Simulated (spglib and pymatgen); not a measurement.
Film: HoInPd, P-62m (No. 189), a = b = 7.6740 Å, c = 3.7852 Å, α = β = 90.00°, γ = 120.00°.

Substrate: Cu, Fm-3m (No. 225), a = b = c = 3.5774 Å, α = β = γ = 90.00°; face (110).

Question: How well do low-index faces of HoInPd match Cu (110)? Give a small common cell within about 3 % in length and 1 % in angle.

Answer: One answer among several that fit: lattice matching after Zur and McGill, cells up to 250 Å², about 3 % in length and 1 % in angle, strain as put on the film; geometry alone, chemistry at the interface ignored.

```csv
film face,film meshes,substrate meshes,area (Å²),side 1 (Å),side 2 (Å),angle (°),strain 1 (%),strain 2 (%)
(001),none,–,–,–,–,–,–,–
(100),6,19,171.9,8.39,20.55,85.7,-2.0,+0.6
(110),none,–,–,–,–,–,–,–
(101),3,19,171.9,8.39,20.55,85.7,-2.0,-0.5
```

Cu: The structure is the DFT-relaxed one (GGA, GGA+U or r2SCAN) of Materials Project entry mp-30.

Coordinates from mp-4299 of the Materials Project (computed, not measured). Worked out with spglib and pymatgen to 0.01 Å.
